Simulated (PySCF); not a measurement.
Gas-phase reaction: SnH₄ + HF = SnH₃F + 2 H

Energies from PySCF (xtb for GFN2), thermal terms from the rigid-rotor harmonic-oscillator model, ideal gas at 1 bar. † marks an energy on the PBE0/def2-TZVP geometry and frequencies; other levels use their own. CCSD(T) freezes the core. Open shells (unrestricted): H (multiplicity 2); the rest are closed-shell singlets. GFN2 has no spin-polarisation term. Sn: scalar-relativistic def2 core potential, no spin-orbit coupling. SnH₃F: computed as isolated molecules; such fragments, hydroxides, amides, oligomers or adducts are transient or little studied in the gas. CCSD(T) isn't extrapolated to the basis-set limit; its ΔH°(298 K) is 376.4 kJ in def2-SVP and 397.9 kJ in def2-TZVPP. The harmonic model lacks anharmonicity and excited electronic states, which grow with temperature; levels with a mode under 35 cm⁻¹ are left out.

```csv
level,"ΔE electronic, kJ","ΔH°(298 K), kJ","ΔS°(298 K), J/K","ΔG°(2000 K), kJ"
CCSD(T)/def2-SVP†,407,376,92,154
CCSD(T)/def2-TZVPP†,428,398,92,176
GFN2-xTB,483,449,98,208
HF/def2-TZVP†,315,284,92,62
PBE/def2-SVP,390,360,92,139
PBE/def2-TZVP†,397,367,92,144
r2SCAN/def2-TZVP†,402,372,92,150
LDA/def2-TZVP†,447,417,92,195
ωB97X-V/def2-TZVP†,407,376,92,154
```
ΔH° is lowest at HF/def2-TZVP† and highest at GFN2-xTB. No reference value is set beside these.
